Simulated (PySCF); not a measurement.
Gas-phase reaction: 2 MoO₂Cl₂ + 3 O₂ = Mo₂O₆ + 4 ClO

Method: PySCF energies plus ideal-gas RRHO corrections (1 bar). † marks an energy on the PBE0/def2-TZVP geometry and frequencies. Open shells (unrestricted): O₂ (multiplicity 3), ClO (multiplicity 2); the rest are closed-shell singlets. Spin-orbit splitting is ignored; it lowers the true energy and changes the entropy of ClO. B3LYP is the form with VWN-RPA correlation. Mo: scalar-relativistic def2 core potential, no spin-orbit coupling.

B3LYP/def2-TZVP† gives ΔH°(298 K) = 524 kJ.

Task: What do PBE0/def2-QZVP†, BLYP/def2-TZVP†, M06-2X/def2-TZVP† give?

Result: PBE0/def2-QZVP†: 535 kJ; BLYP/def2-TZVP†: 493 kJ; M06-2X/def2-TZVP†: 558 kJ. For scale, ΔH°(298 K) is 524 kJ at this level, 530 kJ at ωB97M-V/def2-TZVP†, and runs from 119 to 705 kJ over the 13 levels computed.
